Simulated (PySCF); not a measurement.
Isomers of H6O2Si3. Isolated molecules, 0 K electronic values unless said otherwise. One relaxed conformer stands for each flexible species; it need not be the lowest. Strings in code marks are SMILES.

The vertical ionisation energy (Delta-SCF) from two functionals at the same geometries (B3LYP-D3(BJ)/def2-TZVP), both in PySCF: PBE-D3(BJ)/def2-TZVP and ωB97X-D3(BJ)/def2-TZVP. Delta-SCF ions had no search for a lower state. 

```json
[
 {"species": "`O=[SiH][Si@@H](O)[SiH3]` (O–Si–Si–Si torsion 119°, Si–Si–O–H torsion -2°)", "ωB97X-D3(BJ)/def2-TZVP (eV)": "9.77"},
 {"species": "`O[SiH]1[SiH2]O[SiH2]1` (H–O–Si–Si torsion 44°)", "ωB97X-D3(BJ)/def2-TZVP (eV)": "9.07"},
 {"species": "`O[Si@@]1([SiH3])O[SiH2]1` (H–O–Si–Si torsion 178°)", "ωB97X-D3(BJ)/def2-TZVP (eV)": "8.68"},
 {"species": "`O[SiH2][Si@@H]1O[SiH2]1` (H–O–Si–Si torsion 178°, O–Si–Si–Si torsion -139°)", "ωB97X-D3(BJ)/def2-TZVP (eV)": "8.84"},
 {"species": "`O=[Si]([SiH3])[SiH2]O` (Si–Si–Si–O torsion 1°, Si–Si–O–H torsion -179°)", "ωB97X-D3(BJ)/def2-TZVP (eV)": "9.14"},
 {"species": "`O[Si@@H]1O[SiH2][SiH2]1` (H–O–Si–Si torsion 179°)", "ωB97X-D3(BJ)/def2-TZVP (eV)": "9.39"},
 {"species": "`O[SiH](O)[SiH]=[SiH2]`", "ωB97X-D3(BJ)/def2-TZVP (eV)": "7.84"}
]
```

Problem. What does PBE-D3(BJ)/def2-TZVP give for each?

Solution. 
- `O=[SiH][Si@@H](O)[SiH3]` (O–Si–Si–Si torsion 119°, Si–Si–O–H torsion -2°): 9.13
- `O[SiH]1[SiH2]O[SiH2]1` (H–O–Si–Si torsion 44°): 8.66
- `O[Si@@]1([SiH3])O[SiH2]1` (H–O–Si–Si torsion 178°): 8.34
- `O[SiH2][Si@@H]1O[SiH2]1` (H–O–Si–Si torsion 178°, O–Si–Si–Si torsion -139°): 8.59
- `O=[Si]([SiH3])[SiH2]O` (Si–Si–Si–O torsion 1°, Si–Si–O–H torsion -179°): 8.71
- `O[Si@@H]1O[SiH2][SiH2]1` (H–O–Si–Si torsion 179°): 9.00
- `O[SiH](O)[SiH]=[SiH2]`: 7.84
Over these rows, drawn at random from the members with no instability flagged (it was tested for open shells, ions and some series alone), PBE minus ωB97X-D3(BJ): mean -0.35 eV, from -0.64 eV to 0.00 eV.
